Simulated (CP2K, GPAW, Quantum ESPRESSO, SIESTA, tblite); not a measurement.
**P2_1/m (COD entry) LaCN2Cl, displaced supercell (120 atoms): other programs against plane waves**

One geometry of P2_1/m (COD entry) LaCN2Cl, displaced supercell (120 atoms) is solved by several programs and methods. How far do their forces lie from a plane-wave PBE run?

Results are calculated, not measured.

## Step 1: The cell

The cell holds 120 atoms (24 La, 24 C, 48 N and 24 Cl), with edges of 10.87, 12.33 and 15.10 Å. Recipe: P2_1/m (COD entry) LaCN2Cl (cell 5.33, 4.03, 7.545, 90, 100.8, 90), 2 x 3 x 2 conventional cells, biaxial (x, y) strain +2 %; every coordinate displaced by a Gaussian of 0.03 Å. Then every atom was moved at random, 0.02 Å r.m.s. a Cartesian component. The density is 4.30 g/cm³.

## Step 2: The reference input

Quantum ESPRESSO 7.5: Kohn-Sham DFT, PBE, SSSP efficiency 1.3.0 pseudopotentials, plane waves. Its input, pw.in:

```
&control
  calculation = 'scf'
  pseudo_dir = './pseudo'
  outdir = './tmp'
  disk_io = 'none'
  tprnfor = .true.
  tstress = .true.
/
&system
  ibrav = 0
  nat = 120
  ntyp = 4
  ecutwfc = 60
  ecutrho = 480
  nosym = .true.
  occupations = 'smearing'
  smearing = 'fd'
  degauss = 0.003675
/
&electrons
  conv_thr = 6.0e-07
  electron_maxstep = 100
  mixing_beta = 0.4
  mixing_mode = 'plain'
  diagonalization = 'david'
/
ATOMIC_SPECIES
La 138.905 La.upf
C 12.011 C.upf
N 14.007 N.upf
Cl 35.450 Cl.upf
CELL_PARAMETERS angstrom
10.87402 0.00000 0.00000
0.00000 12.33333 0.00000
-2.87075 0.00000 14.82419
ATOMIC_POSITIONS crystal
La 0.40898 0.08540 0.13260
La 0.08804 0.24558 0.37019
C 0.32920 0.08133 0.32116
C 0.17405 0.25380 0.18008
[... 114 atom lines left out ...]
Cl 0.87378 0.91361 0.97716
Cl 0.62879 0.74653 0.52188
K_POINTS gamma
```

```console
$ OMP_NUM_THREADS=1 mpirun -np 4 pw.x -in pw.in > output.txt
```

It took 18 min on 4 MPI ranks of Arm Neoverse V2, shared host; peak memory 14 GiB; 74 min of CPU time.

It converged with an r.m.s. force component of 2.1 eV/Å and a pressure of -2.5 GPa.

Its highest filled and lowest empty levels lie 2.88 eV apart on its k-points.

## Step 3: The other programs

- CP2K 2026.2: Gaussian basis with GTH pseudopotentials and a plane-wave density; labels give functional, basis (MOLOPT sets; SR short-range, UZH the newer set with its own potentials), grid cutoff/relative cutoff and solver (OT: orbital transformation; TRS4, TC2, SIGN: linear-scaling purification with its sparsity filter), or its built-in tight binding.
- GPAW 26.7.0: PAW with atomic orbitals (LCAO), plane waves or a real-space grid of spacing h.
- SIESTA 5.4.2: numerical atomic orbitals, whose automatically made sets are far from complete, with PseudoDojo norm-conserving potentials that we converted to its format (checked against plane waves on the same files for H, C, O, Si, Ge and Ca alone); labels give functional, basis size, energy shift and mesh cutoff.
- tblite 0.8.0: extended tight binding, driven from Python.

All use the same cell and atoms, and the electronic-structure runs the same k-mesh.

## Step 4: Side by side

Differences are against the reference: forces as r.m.s. over components, share as that over the reference's r.m.s. force, slope as the fitted ratio of a run's forces to the reference's.

| run | Δ force, r.m.s. (meV/Å) | share (%) | slope | Δ pressure (GPa) | Δ gap (eV) | cores | CPU time | memory (GiB) |
| --- | --- | --- | --- | --- | --- | --- | --- | --- |
| reference | - | - | - | - | - | 4 | 74 min | 14 |
| CP2K PBE, DZVP-MOLOPT-SR, 210/50 Ry, diagonalisation (coarse) | 132 | 6.21 | 1.024 | 0.908 | 0.272 | 4 | - | - |
| CP2K PBE, DZVP-MOLOPT-SR, 600/50 Ry, diagonalisation | 120 | 5.67 | 1.024 | 0.874 | 0.271 | 4 | - | - |
| CP2K PBE, TZVP-MOLOPT (SR for La), 600/50 Ry, diagonalisation | 45.8 | 2.16 | 1.001 | 0.661 | 0.294 | 4 | - | - |
| GPAW PBE, LCAO dzp, h 0.18 Å | 559 | 26.3 | 1.073 | - | -0.0388 | 2 | - | - |
| GPAW PBE, LCAO dzp, h 0.18 Å, other mixer settings | 558 | 26.3 | 1.073 | - | -0.0384 | 2 | - | - |
| SIESTA PBE, DZP, shift 0.01 Ry, mesh 500 Ry | 625 | 29.4 | 1.119 | 2.52 | 0.151 | 4 | - | - |
| SIESTA PBE, DZP, shift 0.04 Ry, mesh 500 Ry (coarse) | 389 | 18.3 | 1.067 | -9.30 | 0.0942 | 4 | - | - |
| SIESTA PBE, SZ, shift 0.01 Ry, mesh 500 Ry (coarse) | 3051 | 144 | 1.353 | 5.96 | 0.391 | 1 | - | - |
| SIESTA PBE, SZ, shift 0.02 Ry, mesh 500 Ry (coarse) | 2938 | 139 | 1.350 | 0.386 | 0.353 | 1 | - | - |
| tblite GFN1-xTB | 649 | 30.6 | 0.903 | 1.21 | - | 1 | - | - |

Rows marked coarse were listed beforehand as settings not expected to be converged; some can still land near the reference.

Left out, with forces off by over 50 eV/Å: CP2K PBE, DZVP-MOLOPT-SR, 600/50 Ry, TC2 filter 1e-06, SCF 1e-06 and CP2K PBE, DZVP-MOLOPT-SR, 600/50 Ry, TC2 filter 1e-04, SCF 1e-05.

Runs without a result: GPAW revPBE, LCAO dzp, h 0.18 Å (ended with an error or stopped unconverged); GPAW PBE, LCAO szp(dzp), h 0.18 Å (stopped at the start).

CPU time is summed over cores on shared hosts, so it is rough.

## Step 5: Findings

Forces lie from 2.2 % (CP2K PBE, TZVP-MOLOPT (SR for La), 600/50 Ry, diagonalisation) to 144 % (SIESTA PBE, SZ, shift 0.01 Ry, mesh 500 Ry, coarse) of the reference's r.m.s. force of 2.1 eV/Å away from it. The PBE runs in local orbitals, coarse settings apart, differ by 2.2 % (CP2K PBE, TZVP-MOLOPT (SR for La), 600/50 Ry, diagonalisation) to 29 % (SIESTA PBE, DZP, shift 0.01 Ry, mesh 500 Ry); basis, grid and potentials can all enter. Tight binding differs by 31 % (tblite GFN1-xTB); it is another model, with fitted parameters of its own, and the xTB methods hold dispersion. Runs with settings chosen to be coarse differ by 6.2 % (CP2K PBE, DZVP-MOLOPT-SR, 210/50 Ry, diagonalisation) to 144 % (SIESTA PBE, SZ, shift 0.01 Ry, mesh 500 Ry), their programs' other errors included.

SIESTA PBE, DZP, shift 0.01 Ry, mesh 500 Ry stiffens the forces by a factor of 1.12 while following their directions (correlation 0.972). From CP2K PBE, DZVP-MOLOPT-SR, 210/50 Ry, diagonalisation to the finer CP2K PBE, DZVP-MOLOPT-SR, 600/50 Ry, diagonalisation the share falls from 6.2 to 5.7 %. Pressures at PBE, coarse settings apart, lie +0.66 to +2.52 GPa from the reference's. Gaps at PBE, coarse settings apart, lie -0.04 to +0.29 eV from the reference's, on k-points that hold the band edges only if these fold onto them.

**Limits.** Periodic xTB results under one method name differ between programs and library versions. The reference's pressure holds the uncorrected Pulay stress of its 60 Ry basis, so small pressure differences may be the reference's own error. The reference's stress is far from hydrostatic: its diagonal is -5.8, -1.9, 0.2 GPa, compression counted positive. The published positions, changed by the recipe (random displacements or longer bonds to H), lie far from the minimum at this level of theory. The electronic-structure runs sample only Γ, in a cell whose shortest periodic width is 11 Å. Spin–orbit coupling is left out, which matters for the levels of the heavy elements. The reference's pressure of -2.5 GPa reflects the volume that the recipe set, positions that aren't this level's minimum and the coarse k-sampling. Where levels are smeared, the DFT runs use Fermi–Dirac occupations at 580 K (0.05 eV), and energies are free energies. The atoms were displaced at random, and shares hang on the size of the forces that this gives. The reference's cutoffs and mesh weren't converged further here.

[Logs are printed without paths, hosts, clocks, repeated set-up lines and the standing remarks that a program may print on its own settings, such as how far it seeks lower states.]

[Hosts, paths, dates, database ids (printed as entryN), source tags and the programs' standing remarks are cut or masked in the printed files.]

[Cells were taken only where this reference lay near another plane-wave run.]
